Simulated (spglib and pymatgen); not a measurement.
Space group P4₂/nmc, origin choice 1 (No. 137); a = 5.343 Å, b = 5.343 Å, c = 7.462 Å, α = 90.00°, β = 90.00°, γ = 90.00°

| atom | site | symmetry | x | y | z |
|---|---|---|---|---|---|
| Dy | 2a | -4m2 | 0.0000 | 0.0000 | 0.0000 |
| B | 8g | .m. | 0.3311 | 0.0000 | 0.3484 |
| Rh | 8g | .m. | 0.0000 | 0.2492 | 0.3557 |

Task: List all atoms of the conventional cell.

Result: 18 atoms, in fractional coordinates:

```csv
atom,x,y,z
Dy,0.0000,0.0000,0.0000
Dy,0.5000,0.5000,0.5000
B,0.0000,0.3311,0.6516
B,0.0000,0.6689,0.6516
B,0.1689,0.5000,0.1516
B,0.3311,0.0000,0.3484
B,0.5000,0.1689,0.8484
B,0.5000,0.8311,0.8484
B,0.6689,0.0000,0.3484
B,0.8311,0.5000,0.1516
Rh,0.0000,0.2492,0.3557
Rh,0.0000,0.7508,0.3557
Rh,0.2492,0.0000,0.6443
Rh,0.2508,0.5000,0.8557
Rh,0.5000,0.2508,0.1443
Rh,0.5000,0.7492,0.1443
Rh,0.7492,0.5000,0.8557
Rh,0.7508,0.0000,0.6443
```

Coordinates from mp-1105740 of the Materials Project (computed, not measured). By spglib and pymatgen, symprec 0.01 Å.
